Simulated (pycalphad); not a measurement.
Source of the numbers: pycalphad with the COST 507 light-alloy database (1999); pressure 1 atm. The data set is of 1999 and partly superseded. Diffusion is slow at the low end, where real alloys seldom reach equilibrium.

Molar enthalpy of Ta-7.94Ti (at.%) in equilibrium (SER reference):

```csv
T (K),H (kJ/mol),phases
3500,139.89,LIQUID
3350,133.59,LIQUID
3275,130.43,LIQUID
3200,127.27,LIQUID
3050,90.51,BCC_A2 + LIQUID
2975,83.84,BCC_A2
2900,80.89,BCC_A2
2750,75.19,BCC_A2
2600,69.74,BCC_A2
2450,64.48,BCC_A2
2300,59.38,BCC_A2
2150,54.44,BCC_A2
2000,49.64,BCC_A2
1850,44.96,BCC_A2
1700,40.38,BCC_A2
1550,35.89,BCC_A2
1400,31.48,BCC_A2
1250,27.12,BCC_A2
1100,22.83,BCC_A2
950,18.61,BCC_A2
800,14.47,BCC_A2
650,10.41,BCC_A2
500,6.00,BCC_A2 + HCP_A3
```

Cooling from 3200 K to 2975 K, across the freezing range, releases 43.4 kJ/mol, or 255 J/g. The slope is 42 J/(mol K) in the liquid and 39 J/(mol K) just below the solidus, where it includes any heat of precipitation. Liquidus 3165 K, solidus 3024 K. Changes were sought between steps of 75 K, so a narrower field can be missed.

BCC_A2 is bcc; HCP_A3 is hcp.
